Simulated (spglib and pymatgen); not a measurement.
Simulated powder pattern, Co Kα, λ = 1.79026 Å (kinematic, ideal powder, no thermal factors, no anomalous dispersion; the 14 strongest lines at most, above 1 %, up to 2θ = 90°):

```tsv
2θ (°)	I/Imax (%)
20.50	11
22.61	79
24.35	93
30.70	72
33.46	59
39.69	10
40.76	32
45.08	100
58.92	95
63.25	26
63.93	12
66.50	18
72.03	31
75.47	13
```

### Question
To which candidate does the pattern belong?
(A) NaTi8O13, R-3, hexagonal axes (No. 148), a = b = 7.7227 Å, c = 14.0092 Å, α = β = 90.00°, γ = 120.00°
(B) Na2TiF6, P321 (No. 150), a = b = 9.1337 Å, c = 5.0310 Å, α = β = 90.00°, γ = 120.00°
(C) Rb3TiF7, P4/mbm (No. 127), a = b = 8.0601 Å, c = 5.9362 Å, α = β = γ = 90.00°
(D) TiOF, P4/mmm (No. 123), a = b = 2.8625 Å, c = 3.9352 Å, α = β = γ = 90.00°

### Answer
B, Na2TiF6, P321 (No. 150), a = b = 9.1337 Å, c = 5.0310 Å, α = β = 90.00°, γ = 120.00°

Other candidates: Rb3TiF7, DFT-relaxed, Materials Project mp-12245; NaTi8O13, DFT-relaxed, Materials Project mp-28649; TiOF, DFT-relaxed, Materials Project mp-753657.

Coordinates from mp-556024 of the Materials Project (computed, not measured). Analysis: spglib and pymatgen, 0.01 Å.
